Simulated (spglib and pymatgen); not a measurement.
```
CELL_PARAMETERS angstrom
      8.87878    -1.71568     0.00000
      8.87878     1.71568     0.00000
     -2.22646     0.00000     8.63093
ATOMIC_POSITIONS crystal
  Ti 0.50000 0.50000 0.50000
  Ti 0.20700 0.20700 0.85120
  Ti 0.79300 0.79300 0.14880
  Ti 0.83680 0.83680 0.50820
  Ti 0.16320 0.16320 0.49180
  In 0.00000 0.00000 0.00000
  S  0.33842 0.33842 0.00320
  S  0.66158 0.66158 0.99680
  S  0.74165 0.74165 0.66848
  S  0.25835 0.25835 0.33152
  S  0.41207 0.41207 0.67211
  S  0.58793 0.58793 0.32789
  S  0.07594 0.07594 0.66388
  S  0.92406 0.92406 0.33612
```

Problem. Compute the reciprocal basis b1, b2, b3 (a_i·b_j = 2π δ_ij).

Solution. rows in 1/Å:
```
 0.3538  -1.8311   0.0913
 0.3538   1.8311   0.0913
 0.0000   0.0000   0.7280
```

Zone volume 0.9433 Å⁻³.

Problem. Reduce the Γ-centred 10×10×4 Monkhorst–Pack mesh by symmetry and time reversal: how many points are left?

Solution. 117 of 400.

Structure: Materials Project mp-1094043, relaxed with DFT. Worked out with spglib and pymatgen to 0.01 Å.
